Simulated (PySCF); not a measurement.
Gas-phase reaction: CH₃SiH + 3 SiH₄ + C₃H₄ (allene) → 4 CH₃SiH₂

Energies from PySCF, thermal terms from the rigid-rotor harmonic-oscillator model, ideal gas at 1 bar. † marks an energy on the PBE0/def2-TZVP geometry and frequencies; other levels use their own. MP2 and CCSD(T) freeze the core. Open shells (unrestricted): CH₃SiH₂ (multiplicity 2); the rest are closed-shell singlets. CH₃SiH, CH₃SiH₂: computed as isolated molecules; such fragments, hydroxides, amides, oligomers or adducts are transient or little studied in the gas. MP2 isn't extrapolated to the basis-set limit. CCSD(T) isn't extrapolated to the basis-set limit.

| level | ΔH°(298 K), kJ |
|---|---|
| CCSD(T)/def2-SVP† | … |
| HF/def2-TZVP† | -19 |
| M06-2X/def2-TZVP† | … |
| MP2/def2-TZVPP† | … |
| PBE/def2-TZVP† | … |
| PBE0/def2-QZVP† | 11 |
| PBE0/def2-SVP† | 11 |
| PBE0/def2-TZVP | 14 |
| r2SCAN/def2-TZVP† | -1 |
| LDA/def2-TZVP† | 37 |
| ωB97M-V/def2-TZVP† | 99 |

**Question.** Fill in the missing entries.

**Answer.** 
- CCSD(T)/def2-SVP†, ΔH°(298 K), kJ: 85
- M06-2X/def2-TZVP†, ΔH°(298 K), kJ: 50
- MP2/def2-TZVPP†, ΔH°(298 K), kJ: 45
- PBE/def2-TZVP†, ΔH°(298 K), kJ: 39
